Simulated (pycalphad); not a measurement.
## Phase fractions of Sn-22Al (at.%)

All values are pycalphad results on the COST 507 light-alloy database (1999) (1 atm), not direct measurements. The database dates from 1999; later assessments differ in places, in temperatures and in the compounds included. Amounts are mole fractions of atoms.

| T (°C) | LIQUID | FCC_A1 | BCT_A5 |
|---|---|---|---|
| 477 | 1.000 | - | - |
| 427 | 0.914 | 0.086 | - |
| 377 | 0.862 | 0.138 | - |
| 327 | 0.829 | 0.171 | - |
| 277 | 0.808 | 0.192 | - |
| 227 | - | 0.212 | 0.788 |
| 177 | - | 0.216 | 0.784 |
| 127 | - | 0.218 | 0.782 |
| 77 | - | 0.219 | 0.781 |

FCC_A1 is fcc; BCT_A5 is bct (Sn).
